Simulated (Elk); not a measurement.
# Does EuNbTe3 carry moments in Elk?, part 2 of 3

Wanted: the moments of EuNbTe3 and the energy gained by spin polarisation.

Elk 11.2.3 (patched build); PBE; all-electron APW+lo, Dirac cores, scalar-relativistic bands.

So far. Step 2 (Order 1, typed as ferro +): After 28 cycles the largest moment stands at 6.80 μB.

**3. Order 2, typed as no spin polarisation**

A run without seeds gives the energy of the state without moments.

Contents of elk.in:

```
tasks
  0

xctype
  20

rgkmax
  7.0

nempty
  14

swidth
  0.003

epsengy
  1e-05

maxscl
  100

lmaxi
  2

sppath
  './'

avec
  8.41595765698 0.00000000000 0.00000000000
  0.00000000000 8.41595765698 0.00000000000
  0.00000000000 0.00000000000 8.41595765698

atoms
  3
  'Eu.in'
  1
  0.5000000000 0.5000000000 0.5000000000   0.000000 0.000000 0.000000
  'Nb.in'
  1
  0.0000000000 0.0000000000 0.0000000000   0.000000 0.000000 0.000000
  'Te.in'
  3
  0.5000000000 0.0000000000 0.0000000000   0.000000 0.000000 0.000000
  0.0000000000 0.5000000000 0.0000000000   0.000000 0.000000 0.000000
  0.0000000000 0.0000000000 0.5000000000   0.000000 0.000000 0.000000

ngridk
  4 4 4
```

The run is started by

```sh
OMP_NUM_THREADS=4 elk
```

Numbers of over 12 decimals in the logs are rounded to 6 here.

Output:

```text
Warning(linengy): could not find 1 linearisation energies in s.c. loop 1
Warning(linengy): could not find 1 linearisation energies in s.c. loop 2
Warning(linengy): could not find 1 linearisation energies in s.c. loop 3
Warning(linengy): could not find 1 linearisation energies in s.c. loop 4
Warning(linengy): could not find 1 linearisation energies in s.c. loop 5
Warning(linengy): could not find 1 linearisation energies in s.c. loop 6
Warning(linengy): could not find 1 linearisation energies in s.c. loop 7
Warning(linengy): could not find 1 linearisation energies in s.c. loop 8
Warning(linengy): could not find 1 linearisation energies in s.c. loop 9
Warning(linengy): could not find 1 linearisation energies in s.c. loop 10
Warning(linengy): could not find 1 linearisation energies in s.c. loop 11
Warning(linengy): could not find 1 linearisation energies in s.c. loop 12
Warning(linengy): could not find 1 linearisation energies in s.c. loop 13
Warning(linengy): could not find 1 linearisation energies in s.c. loop 14
Warning(linengy): could not find 1 linearisation energies in s.c. loop 15
Warning(linengy): could not find 1 linearisation energies in s.c. loop 16
Warning(linengy): could not find 1 linearisation energies in s.c. loop 17
Warning(linengy): could not find 1 linearisation energies in s.c. loop 18
Warning(linengy): could not find 1 linearisation energies in s.c. loop 19
Warning(linengy): could not find 1 linearisation energies in s.c. loop 20
Warning(linengy): could not find 1 linearisation energies in s.c. loop 21
Warning(linengy): could not find 1 linearisation energies in s.c. loop 22
Warning(linengy): could not find 1 linearisation energies in s.c. loop 23
Warning(linengy): could not find 1 linearisation energies in s.c. loop 24
Warning(gndstate): core states of species 3 leak from the muffin-tin :   0.7475029481E-02

--- INFO.OUT ---
┌─────────────────────────┐
│ Elk code version 11.2.3 │
└─────────────────────────┘

All units are atomic (Hartree, Bohr, etc.)

┌─────────────────────────────────────────────────┐
│ Ground-state run starting from atomic densities │
└─────────────────────────────────────────────────┘

Lattice vectors :
   8.415957657       0.000000000       0.000000000
   0.000000000       8.415957657       0.000000000
   0.000000000       0.000000000       8.415957657

Species : 1 (Eu)
 parameters loaded from : Eu.in
 name : europium
 nuclear charge    :   -63.00000000
 electronic charge :    63.00000000
 atomic mass :    277013.4259
 muffin-tin radius :    2.800000000
 number of radial points in muffin-tin :   1393
 inner part over the whole radius :   0.9899008687E-02
 number on inner part of muffin-tin    :    997
 approximate nuclear radius :   0.9548609764E-04
 number of mesh points to nuclear radius :    510
 atomic positions (lattice), magnetic fields (Cartesian) :
  1 :   0.00000000  0.00000000  0.00000000    0.00000000  0.00000000  0.00000000

Species : 2 (Nb)
 parameters loaded from : Nb.in
 name : niobium
 nuclear charge    :   -41.00000000
 electronic charge :    41.00000000
 atomic mass :    169357.9704
 muffin-tin radius :    2.078989414
 number of radial points in muffin-tin :   1193
 inner part over the whole radius :   0.9920638989E-02
 number on inner part of muffin-tin    :    843
 approximate nuclear radius :   0.8268951942E-04
 number of mesh points to nuclear radius :    424
 atomic positions (lattice), magnetic fields (Cartesian) :
  1 :   0.50000000  0.50000000  0.50000000    0.00000000  0.00000000  0.00000000

Species : 3 (Te)
 parameters loaded from : Te.in
 name : tellurium
 nuclear charge    :   -52.00000000
 electronic charge :    52.00000000
 atomic mass :    232600.5708
 muffin-tin radius :    2.078989414
 number of radial points in muffin-tin :   1193
 inner part over the whole radius :   0.9969834487E-02
 number on inner part of muffin-tin    :    846
 approximate nuclear radius :   0.8944870508E-04
 number of mesh points to nuclear radius :    436
 atomic positions (lattice), magnetic fields (Cartesian) :
  1 :   0.00000000  0.50000000  0.50000000    0.00000000  0.00000000  0.00000000
  2 :   0.50000000  0.00000000  0.50000000    0.00000000  0.00000000  0.00000000
  3 :   0.50000000  0.50000000  0.00000000    0.00000000  0.00000000  0.00000000

Total number of atoms per unit cell :    5
Total muffin-tin volume :    242.5108764
 ratio of muffin-tin to unit cell volume :   0.4068371431

Spin treatment :
 spin-unpolarised

Number of Bravais lattice symmetries :   48
Number of crystal symmetries         :   48
Crystal has inversion symmetry
Real symmetric eigensolver will be used

k-point grid :      4     4     4
k-point offset :    0.000000000       0.000000000       0.000000000
k-point set is reduced with full crystal symmetry group
Total number of k-points :       10

Muffin-tin radius times maximum |G+k| :    7.000000000
 using average radius
Maximum |G+k| for APW functions       :    3.148626603
Maximum (1/2)|G+k|²                   :    4.956924744
Maximum |G| for potential and density :    12.00000000
Constant for pseudocharge density :    8
 order of it for each species :   15  15  15
 order of it for pair densities of each species (exact exchange by exxq0 0: 15) :   15   8   8
Radial integration step length :    1

G-vector grid sizes :     35    35    35
Number of G-vectors :    17365

Maximum angular momentum used for
 APW functions            :    8
 outer part of muffin-tin :    6
 inner part of muffin-tin :    2

Number of empty states         :     70
Total number of valence states :    110
Total number of core states    :    182

Third-order local-orbitals added for an l without core states : T
Total number of local-orbitals :     97

Exchange-correlation functional :     20     0     0
 Perdew-Burke-Ernzerhof, Phys. Rev. Lett. 77, 3865 (1996)
 gradient requirement :    1
 generalised gradient approximation (GGA)

Smearing type :    3
 Fermi-Dirac
Smearing width :   0.3000000000E-02
Effective electronic temperature (K) :    947.3250744

Mixing type :    3
 Broyden mixing, J. Phys. A: Math. Gen. 17, L317 (1984)

Kohn-Sham potential initialised from atomic data

┌──────────────────────────────┐
│ Self-consistent loop started │
└──────────────────────────────┘

┌─────────────────┐
│ Loop number : 1 │
└─────────────────┘

Energies :
 Fermi                       :     0.500806
 sum of occupied eigenvalues :     -21288.355093266
 electron kinetic            :      37227.287221308
 core electron kinetic       :      36549.809841998
 Coulomb                     :     -71393.567290363
 Coulomb potential           :     -57526.723602290
 nuclear-nuclear             :     -3880.5879440705
 electron-nuclear            :     -77588.337732085
 Hartree                     :      10075.358385793
 Madelung                    :     -42630.205489218
 xc potential                :     -988.91871228329
 exchange                    :     -871.39079636531
 correlation                 :     -14.373603226879
 electron entropic           :    -0.21508201403520E-02
 total energy                :     -35052.046619468

Density of states at Fermi energy :    75.13119868
 (states/Hartree/unit cell)

Estimated indirect band gap :   0.5516615948E-02
 from k-point 3 to k-point 5
Estimated direct band gap   :   0.2429686233E-01
 at k-point 4

Charges :
 core                        :    182.0000000
 valence                     :    78.00000000
 interstitial                :    16.89071476
 muffin-tins (core leakage)
  species : 1 (Eu)
   atom 1                    :    55.62813365     (  0.1985490807E-04)
  species : 2 (Nb)
   atom 1                    :    40.72666144     (  0.5405645513E-04)
  species : 3 (Te)
   atom 1                    :    48.91816338     (  0.7723180691E-02)
   atom 2                    :    48.91816338     (  0.7723180691E-02)
   atom 3                    :    48.91816338     (  0.7723180691E-02)
 total in muffin-tins        :    243.1092852
 total calculated charge     :    259.9763285
 total charge                :    260.0000000
 error                       :   0.2367154247E-01

[... earlier loops left out ...]

┌──────────────────┐
│ Loop number : 24 │
└──────────────────┘

Energies :
 Fermi                       :     0.582234
 sum of occupied eigenvalues :     -21254.589553912
 electron kinetic            :      37324.557379861
 core electron kinetic       :      36547.171522075
 Coulomb                     :     -71495.068974805
 Coulomb potential           :     -57414.195501318
 nuclear-nuclear             :     -3880.5879440705
 electron-nuclear            :     -77904.403308633
 Hartree                     :      10289.922277898
 Madelung                    :     -42787.971224146
 xc potential                :     -1164.9514324553
 exchange                    :     -877.84794791186
 correlation                 :     -14.409892517734
 electron entropic           :    -0.20421955008209E-01
 total energy                :     -35062.789857328

Density of states at Fermi energy :    747.4384032
 (states/Hartree/unit cell)

Estimated indirect band gap :   0.5128890690E-03
 from k-point 4 to k-point 6
Estimated direct band gap   :   0.1468547204E-02
 at k-point 8

Charges :
 core                        :    182.0000000
 valence                     :    78.00000000
 interstitial                :    14.22016622
 muffin-tins (core leakage)
  species : 1 (Eu)
   atom 1                    :    61.41316580     (  0.1716711931E-04)
  species : 2 (Nb)
   atom 1                    :    38.75603040     (  0.5349369909E-04)
  species : 3 (Te)
   atom 1                    :    48.53687920     (  0.7475029481E-02)
   atom 2                    :    48.53687920     (  0.7475029481E-02)
   atom 3                    :    48.53687920     (  0.7475029481E-02)
 total in muffin-tins        :    245.7798338
 total calculated charge     :    259.9768982
 total charge                :    260.0000000
 error                       :   0.2310179277E-01

┌──────────────────────────────┐
│ Self-consistent loop stopped │
└──────────────────────────────┘

Warning : core states of species 3 leak from the muffin-tin :   0.7475029481E-02

Wrote STATE.OUT
```

Run time: 18 s. Hardware: 4 threads of Arm Neoverse V1, shared host; peak memory 0.2 GiB; 59 s of CPU time.

This step gave:

- density of states at the Fermi level: 27.47 states/eV/cell
- final state: non-magnetic (no spin polarisation)

It lies 6199 meV a seeded atom over the first start.

**4. Energies of the orders**

These are free energies at a smearing of 0.0816 eV, so its entropy term is in the differences. They are divided by the number of seeded atoms, so that cells of unlike size compare.

Orders:

```
               start    final state  typed order kept  energy over the lowest (meV a seeded atom)  largest sphere moment (μB)  net moment (μB a primitive cell)  DOS at the Fermi level (states/eV a primitive cell)  mesh matched  CPU time (s)
             ferro +  ferromagnetic               yes                                           0                       6.797                             7.012                                                3.796           yes           537
no spin polarisation   non-magnetic                 -                                        6199                           0                                 0                                                27.47           yes         59.04
```

(Continued in part 3 of 3.)

[Logs and program files are shortened in this print: banners, set-up blocks, solver, clock and traceback lines can be left out without a mark of their own.]

[Logs are printed without paths, hosts, clocks, repeated set-up lines and the standing remarks that a program may print on its own settings, such as how far it seeks lower states.]

[Hosts, paths, dates, database ids (printed as entryN), source tags and the programs' standing remarks are cut or masked in the printed files.]

[Where a cell is said to come from a database of computed structures, the database is the Materials Project.]
